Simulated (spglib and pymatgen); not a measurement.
## Hf6FeSb2 in P-62m

Space group P-62m (No. 189); a = 7.704 Å, b = 7.704 Å, c = 3.587 Å, α = 90.00°, β = 90.00°, γ = 120.00°

```
atom  site  symmetry       x       y       z
----  ----  --------  ------  ------  ------
Hf      3g       m2m  0.7600  0.7600  0.5000
Hf      3f       m2m  0.0000  0.6040  0.0000
Fe      1a      -62m  0.0000  0.0000  0.0000
Sb      2d      -6..  0.3333  0.6667  0.5000
```

Problem. Generate every atomic position in the conventional cell.

Solution. 9 atoms, in fractional coordinates:

| atom | x | y | z |
|---|---|---|---|
| Hf | 0.0000 | 0.2400 | 0.5000 |
| Hf | 0.2400 | 0.0000 | 0.5000 |
| Hf | 0.7600 | 0.7600 | 0.5000 |
| Hf | 0.0000 | 0.6040 | 0.0000 |
| Hf | 0.3960 | 0.3960 | 0.0000 |
| Hf | 0.6040 | 0.0000 | 0.0000 |
| Fe | 0.0000 | 0.0000 | 0.0000 |
| Sb | 0.3333 | 0.6667 | 0.5000 |
| Sb | 0.6667 | 0.3333 | 0.5000 |

Coordinates from mp-1206135 of the Materials Project (computed, not measured). By spglib and pymatgen, symprec 0.01 Å.
